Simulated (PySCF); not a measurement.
Gas-phase reaction: 3 SiH2F = SiHF + Si2H5 + F2

Energies from PySCF, thermal terms from the rigid-rotor harmonic-oscillator model, ideal gas at 1 bar. † marks an energy on the PBE0/def2-TZVP geometry and frequencies; other levels use their own. MP2 and CCSD(T) freeze the core. Open shells (unrestricted): SiH2F (multiplicity 2), Si2H5 (multiplicity 2); the rest are closed-shell singlets. SiH2F, SiHF, Si2H5: computed as isolated molecules; such fragments, hydroxides, amides, oligomers or adducts are transient or little studied in the gas. MP2 isn't extrapolated to the basis-set limit; its ΔH°(298 K) is 616.6 kJ in def2-SVP and 666.4 kJ in def2-TZVPP. CCSD(T) isn't extrapolated to the basis-set limit; its ΔH°(298 K) is 557.4 kJ in def2-SVP and 606.8 kJ in def2-TZVPP. The harmonic model lacks anharmonicity and excited electronic states, which grow with temperature; levels with a mode under 35 cm⁻¹ are left out. Internal rotation in Si2H5 is treated as a harmonic vibration of one conformer, which makes the entropy rough.

```csv
level,"ΔE electronic, kJ","ΔH°(298 K), kJ","ΔS°(298 K), J/K","ΔG°(1600 K), kJ"
CCSD(T)/def2-TZVPP†,610,607,-17,621
HF/def2-TZVP†,768,764,-17,779
MP2/def2-SVP†,620,617,-17,631
MP2/def2-TZVPP†,670,666,-17,681
PBE/def2-SVP,540,537,-16,549
PBE/def2-TZVP†,583,579,-17,593
PBE0/def2-TZVP,620,617,-17,631
ωB97X-V/def2-TZVP†,610,606,-17,620
```
ΔH° is lowest at PBE/def2-SVP and highest at HF/def2-TZVP†. No reference value is set beside these.
